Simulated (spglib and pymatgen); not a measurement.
Ta3SiNi2 in Fd-3m

```cif
data_Ni32Si16Ta48
_chemical_formula_sum 'Ta48 Si16 Ni32'
_space_group_name_H-M_alt 'Fd-3m :1'
_space_group_IT_number 227
_space_group_name_Hall 'F 4d 2 3 -1d'
_cell_length_a 11.18965
_cell_length_b 11.18965
_cell_length_c 11.18965
_cell_angle_alpha 90.000
_cell_angle_beta 90.000
_cell_angle_gamma 90.000
loop_
_atom_site_label
_atom_site_type_symbol
_atom_site_symmetry_multiplicity
_atom_site_Wyckoff_symbol
_atom_site_fract_x
_atom_site_fract_y
_atom_site_fract_z
_atom_site_occupancy
Ta1 Ta 48 f 0.00000 0.00000 0.20197 1
Si1 Si 16 d 0.62500 0.62500 0.62500 1
Ni1 Ni 32 e 0.41736 0.41736 0.41736 1
```

Task: Decompose the zone-centre vibrations into irreducible representations and say which are IR or Raman active.

Result: Point group m-3m, 24 atoms in the primitive cell, 72 modes. Γ = 2A1g + 2Eg + 3T1g + 5T2g + 3A2u + 3Eu + 7T1u + 4T2u. Acoustic: T1u. IR active: 6T1u. Raman active: 2A1g + 2Eg + 5T2g. Silent: 3T1g + 3A2u + 3Eu + 4T2u. (Labels as in phonopy's character tables, standard setting.)

Structure: Materials Project mp-505600, relaxed with DFT. Worked out with spglib and pymatgen to 0.01 Å.
